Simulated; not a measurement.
## How the functionals differ on the excess energy per area of one face: films of zinc-blende compounds

All 14 finished cases, of BAs, GaAs, GaN, GaP, InAs, InP, SiC, ZnS (left out: values under 0.05, cells that rebonded or whose moments differ widely between levels, the narrowest ribbons and wires), the program with plane waves and PAW, every level on the PBE geometry (references too). r2SCAN serves as the yardstick, not as the exact value; r2SCAN runs at 500 eV, the others at 420 eV; costs are rough medians of ratios of single points within a case (PBE is given PBEsol's). Films keep the bulk's in-plane lattice and the smallest cell; relaxations kept the symmetry of their starts. Where a level's own lattice differs from PBE's, its energies carry a bias. Scalar-relativistic, no spin-orbit coupling.

```
level   cases  mean signed difference (J/m²)  mean absolute difference (J/m²)  median relative difference (%)  share of cases below the yardstick (%)  cost against r2SCAN
------  -----  -----------------------------  -------------------------------  ------------------------------  --------------------------------------  -------------------
LDA        14                            [?]                              [?]                             [?]                                     [?]                  0.5
PBEsol     14                          -0.03                             0.04                              -4                                      93                  0.5
PBE        14                          -0.17                             0.17                             -19                                     100                  0.5
```

**Question.** What belongs in the gaps?

**Answer.** 
- LDA, mean signed difference (J/m²): 0.08
- LDA, mean absolute difference (J/m²): 0.08
- LDA, median relative difference (%): 10
- LDA, share of cases below the yardstick (%): 0

PBE's extremes by relative difference: ZnS (zinc blende), cut as (110) film, 3 layers, bare (PBE 0.45, r2SCAN 0.58 J/m²; -23 %); SiC (zinc blende, 3C), cut as (110) film, 7 layers, bare (PBE 2.91, r2SCAN 3.15 J/m²; -8 %). Its closest case: SiC (zinc blende, 3C), cut as (110) film, 7 layers, bare (PBE 2.91, r2SCAN 3.15 J/m²; -8 %).
